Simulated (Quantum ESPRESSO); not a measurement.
Field gradients of Cs₂TlSbBr₆ from the PAW reconstruction of the field gradient on a scalar-relativistic PBE ground state (a modified build of Quantum ESPRESSO, JTH datasets), 20 Ha, k-mesh 4×4×4 through Γ:

```
CELL_PARAMETERS angstrom
      0.00000     5.98474     5.98474
      5.98474     0.00000     5.98474
      5.98474     5.98474     0.00000
ATOMIC_POSITIONS crystal
  Cs 0.75000 0.75000 0.75000
  Cs 0.25000 0.25000 0.25000
  Tl 0.50000 0.50000 0.50000
  Sb 0.00000 0.00000 0.00000
  Br 0.76448 0.23552 0.23552
  Br 0.23552 0.76448 0.76448
  Br 0.23552 0.76448 0.23552
  Br 0.76448 0.23552 0.76448
  Br 0.23552 0.23552 0.76448
  Br 0.76448 0.76448 0.23552
```
The cell comes from the Materials Project (a computed structure). It is Cs2TlSbBr6 in Fm-3m; whether this form has been observed was not checked. Stability against distortions was not tested.

Vzz is the sum of three terms, each taken along its main axis: the smooth valence density, the ions (nucleus and frozen core) with the augmentation charges of all other spheres, and the all-electron minus smooth density in the atom's own sphere. The split hangs on the datasets.  Cores are frozen. Against all-electron runs on small test molecules, this scheme's |Vzz| missed by −5 % on Br.

```csv
site,smooth valence density,ions and other spheres,own sphere,Vzz (a.u.)
"Br (atoms 5, 6, 7, 8, 9, 10)",-0.052,0.124,…,…
```

Problem. Some entries are withheld; supply them.

Solution. 
- Br (atoms 5, 6, 7, 8, 9, 10), own sphere: 2.640
- Br (atoms 5, 6, 7, 8, 9, 10), Vzz (a.u.): 2.712
